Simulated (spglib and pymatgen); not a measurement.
CoTeO3 in Pnma

Space group Pnma (No. 62); a = 6.067 Å, b = 7.568 Å, c = 5.397 Å, α = 90.00°, β = 90.00°, γ = 90.00°

| atom | site | symmetry | x | y | z |
|---|---|---|---|---|---|
| Co | 4b | -1 | 0.0000 | 0.0000 | 0.5000 |
| Te | 4c | .m. | 0.4862 | 0.2500 | 0.4877 |
| O | 4c | .m. | 0.0524 | 0.2500 | 0.6607 |
| O | 8d | 1 | 0.1824 | 0.0643 | 0.1362 |

All Co atoms are moved by 0.15 Å along [110], the rest is kept.

Which space group has the crystal after this change?

Monoclinic, point group m (order 2, from 8), Pearson symbol mP20. Geometry alone; nothing is said of energy. Sites in one of the equivalent settings:

Space group Pc (No. 7); a = 7.5678 Å, b = 5.3972 Å, c = 6.0670 Å, α = β = γ = 90.00°

```csv
atom,site,symmetry,x,y,z
Co,2a,1,0.0155,0.2500,0.0155
Co,2a,1,0.5155,0.7500,0.5155
Te,2a,1,0.7500,0.7377,0.0138
Te,2a,1,0.2500,0.2377,0.4862
O,2a,1,0.2500,0.4107,0.0524
O,2a,1,0.7500,0.0893,0.9476
O,2a,1,0.5643,0.3862,0.3176
O,2a,1,0.4357,0.1138,0.6824
O,2a,1,0.9357,0.3862,0.3176
O,2a,1,0.0643,0.1138,0.6824
```

Structure: Materials Project mp-19113, relaxed with DFT. Worked out with spglib and pymatgen to 0.01 Å.
